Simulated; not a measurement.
# SiS₂: a form to analyse

A model phase of SiS₂ is trigonal.

Simulated powder pattern, Cu Kα, λ = 1.54184 Å (kinematic, ideal powder, no thermal factors, no anomalous dispersion; the 18 strongest lines at most, above 1 %, up to 2θ = 90°):

| 2θ (°) | I/Imax (%) |
|---|---|
| 12.61 | 100 |
| 25.38 | 2.2 |
| 33.86 | 48 |
| 38.48 | 1.7 |
| 40.71 | 38 |
| 50.40 | 18 |
| 55.69 | 15 |
| 57.35 | 8.8 |
| 62.07 | 9.3 |
| 66.63 | 2.6 |
| 66.79 | 5.7 |
| 69.73 | 1.4 |
| 71.23 | 6.8 |
| 78.40 | 4.9 |
| 79.77 | 1.1 |
| 88.16 | 3.7 |

Task: Assign Miller indices and find the cell.

Result: Centring P, a = b = 3.301 Å, c = 7.018 Å, α = β = 90.00°, γ = 120.00°. Lines: 12.61° (0001), 25.38° (0002), 33.86° (0 1 -1 1)+(1 0 -1 1), 38.48° (0003), 40.71° (0 1 -1 2)+(1 0 -1 2), 50.40° (1 0 -1 3)+(0 1 -1 3), 55.69° (1 1 -2 0), 57.35° (1 1 -2 1), 62.07° (1 0 -1 4)+(0 1 -1 4), 66.63° (0005), 66.79° (2 0 -2 1)+(0 2 -2 1), 69.73° (1 1 -2 3), 71.23° (2 0 -2 2)+(0 2 -2 2), 78.40° (0 2 -2 3)+(2 0 -2 3), 79.77° (1 1 -2 4), 88.16° (0 2 -2 4)+(2 0 -2 4). The structure behind the pattern has space group P-3m1 (No. 164); the lines alone need not fix it.

The structure was relaxed: PBE, not spin-polarised, no dispersion term. The cell is a decorated prototype, which may or may not be a known phase. (spglib and pymatgen; tolerance 0.01 Å.)
